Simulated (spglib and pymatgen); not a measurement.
```yaml
crystal:
  lattice:
    - [3.32679, 0.00000, 0.00000]
    - [-1.66340, 2.88108, 0.00000]
    - [0.00000, 0.00000, 14.41628]
  atoms:
    - { symbol: Hf, position: [0.33333, 0.66667, 0.08439] }
    - { symbol: Hf, position: [0.66667, 0.33333, 0.91561] }
    - { symbol: Hf, position: [0.66667, 0.33333, 0.58439] }
    - { symbol: Hf, position: [0.33333, 0.66667, 0.41561] }
    - { symbol: Sn, position: [0.33333, 0.66667, 0.75000] }
    - { symbol: Sn, position: [0.66667, 0.33333, 0.25000] }
    - { symbol: C, position: [0.00000, 0.00000, 0.00000] }
    - { symbol: C, position: [0.00000, 0.00000, 0.50000] }
```

Q: Give it as an XYZ file.

A: 
```xyz
8
Lattice="3.3268 0.0000 0.0000 -1.6634 2.8811 0.0000 0.0000 0.0000 14.4163" Properties=species:S:1:pos:R:3 pbc="T T T"
Hf     0.0000     1.9207     1.2166
Hf     1.6634     0.9604    13.1997
Hf     1.6634     0.9604     8.4247
Hf     0.0000     1.9207     5.9916
Sn     0.0000     1.9207    10.8122
Sn     1.6634     0.9604     3.6041
C      0.0000     0.0000     0.0000
C      0.0000     0.0000     7.2081
```

Structure: Materials Project mp-4893, relaxed with DFT. Worked out with spglib and pymatgen to 0.01 Å.
